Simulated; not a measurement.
Band structure of KCl (P1, 2 atoms in the cell).

```xyz
2
Lattice="3.8392 0.0000 0.0000 0.0000 3.8392 0.0000 0.0000 0.0000 3.8392" Properties=species:S:1:pos:R:3 pbc="T T T"
K      0.0005    -0.0230    -0.0183
Cl     1.9191     1.9426     1.9379
```

Method of the run: PBEsol, PAW files made with PBE (plane waves).

Settings: kpoints.mp_grid.grid = 7 7 7; hamiltonian.xc = pbesol; hamiltonian.pseudopotentials = {kind: paw} (the program's default PAW files); scf.occupations.method = fermi_dirac; scf.occupations.width = 0.0007 Ry; kpoints.band_path.npoints = 8.

The starting cell comes from a database of computed structures (which also holds hypothetical and non-ambient phases and stackings), without a prior relaxation at this level. Its atoms were displaced at random from the sites of space group no. 221.

Question: Predict the gap along the standard path and the places of the band edges.

Answer: The gap along the path is 4.62 eV, from M to Γ; the smallest direct gap on it is 4.83 eV.

Levels in eV from the top of the valence band on the path, bands 5 to 11:
```tsv
point	5	6	7	8	9	10	11
Γ	-11.34	-0.21	-0.21	-0.21	4.62	6.44	6.45
X	-11.20	-1.80	-0.21	-0.21	7.51	7.82	8.13
M	-11.28	-1.22	-1.22	0.00	6.05	7.15	8.84
R	-11.51	-1.34	-1.34	-1.34	8.60	8.60	8.61
```

Keys are those of the program.
